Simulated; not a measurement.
Time series of an NVE run of Li (bcc), cell Li128, started from the crystal [in the run: it stayed crystalline; density 0.55 g/cm³]. Level of theory: PBE (plane waves, PAW). Free energies are counted from the first row's. On the run's last frame a denser k-mesh moved the forces by 0.006 eV/Å rms, the static pressure by -0.02 GPa and the free energy by -2 meV/atom, which is about how far such values are converged.

| t (fs) | F − F0 (eV) | E_kin (eV) | P (GPa) |
|---|---|---|---|
| 0.0 | 0.000 | 4.731 | 0.03 |
| 48.0 | 0.184 | 4.547 | 0.04 |
| 96.0 | -0.516 | 5.246 | 0.00 |
| 144.0 | 0.071 | 4.660 | 0.04 |
| 192.0 | -0.456 | 5.187 | 0.02 |
| 240.0 | 0.336 | 4.395 | 0.02 |
| 288.0 | -0.164 | 4.895 | 0.02 |
| 336.0 | 0.407 | 4.325 | 0.01 |
| 384.0 | 0.306 | 4.426 | 0.01 |
| 432.0 | 0.011 | 4.720 | 0.01 |
| 480.0 | -0.715 | 5.445 | -0.02 |
| 528.0 | -0.416 | 5.146 | 0.01 |
| 576.0 | -0.273 | 5.004 | 0.01 |
| 624.0 | 0.027 | 4.704 | 0.00 |
| 672.0 | 0.016 | 4.715 | 0.01 |
| 720.0 | 0.290 | 4.441 | 0.01 |
| 768.0 | -0.214 | 4.944 | 0.00 |
| 816.0 | -0.044 | 4.774 | 0.01 |
| 864.0 | -0.727 | 5.458 | -0.02 |
| 912.0 | 0.360 | 4.371 | 0.05 |
| 960.0 | -0.065 | 4.796 | 0.03 |
| 1008.0 | -0.719 | 5.449 | -0.01 |
| 1056.0 | -0.049 | 4.779 | 0.01 |
| 1104.0 | 0.153 | 4.578 | 0.00 |
| 1152.0 | 0.070 | 4.661 | 0.02 |
| 1200.0 | 0.116 | 4.615 | 0.01 |
| 1248.0 | -0.328 | 5.058 | 0.00 |
| 1296.0 | -0.110 | 4.841 | 0.01 |
| 1344.0 | -0.058 | 4.789 | -0.03 |
| 1392.0 | 0.164 | 4.567 | 0.00 |
| 1440.0 | 0.241 | 4.490 | 0.01 |

Estimate the mean temperature and pressure of the run and judge its energy conservation.

With 3N − 3 = 381 degrees of freedom, T = 2⟨E_kin⟩/((3N − 3)k_B) = 294 ± 1 K over all steps; mean pressure 0.01 GPa; F + E_kin drifts by 0.00 meV/atom per ps, negligible against the kinetic energy of 38 meV/atom.
